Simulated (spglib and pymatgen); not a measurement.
Space group Pnma (No. 62); a = 7.389 Å, b = 7.076 Å, c = 5.579 Å, α = β = γ = 90.00°

```csv
atom,site,symmetry,x,y,z
Y,4c,.m.,0.0292,0.2500,0.6454
Ge,4c,.m.,0.3787,0.2500,0.3560
Pd,8d,1,0.1807,0.0519,0.0887
```

Problem. How many optical modes are there at Γ, of which symmetry, and which show in IR and Raman spectra?

Solution. Point group mmm, 16 atoms in the primitive cell, 48 modes. Γ = 7Ag + 5B1g + 7B2g + 5B3g + 5Au + 7B1u + 5B2u + 7B3u. Acoustic: B1u + B2u + B3u. IR active: 6B1u + 4B2u + 6B3u. Raman active: 7Ag + 5B1g + 7B2g + 5B3g. Silent: 5Au. (Labels as in phonopy's character tables, standard setting.)

The structure is the DFT-relaxed one (GGA, GGA+U or r2SCAN) of Materials Project entry mp-1207627. (spglib and pymatgen; tolerance 0.01 Å.)
